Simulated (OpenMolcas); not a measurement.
System: [CoCl2], a model complex in vacuum: linear, Co–Cl 2.12 Å; shape imposed, not necessarily the one it adopts.

```xyz
3

Co     0.0000     0.0000     0.0000
Cl     0.0000     0.0000     2.1170
Cl     0.0000     0.0000    -2.1170
```

Parameters from state-averaged CASSCF(7,5) on the 3d orbitals, ANO-RCC-MB, scalar-relativistic DKH2, RICD integrals (OpenMolcas 26.06):

```
Item                                                    Value
--------------------------------  ---------------------------
B (Racah)                                           1100 cm⁻¹
C (Racah)                                           4067 cm⁻¹
One-electron ligand-field levels  0, 0, 3590, 3590, 5400 cm⁻¹
```

The parameters are least-squares fits to the active-space integrals of the highest spin's orbitals (rms remainder 881 cm⁻¹), not to the state energies.

Q: List the lowest spin-free CASSCF states.

A: 
```tsv
state	orbital degeneracy	energy (cm⁻¹)
quartet (2-fold)	2	0.0
quartet (2-fold)	2	1660
quartet (non-degenerate)	1	1760
quartet (2-fold)	2	1840
quartet (non-degenerate)	1	15610
doublet (2-fold)	2	16730
```

No ligand orbital and no second metal shell is active in the minimal space. The geometry is a model, so the numbers describe that model and not a measured compound. CASSCF on this space leaves out dynamic correlation.
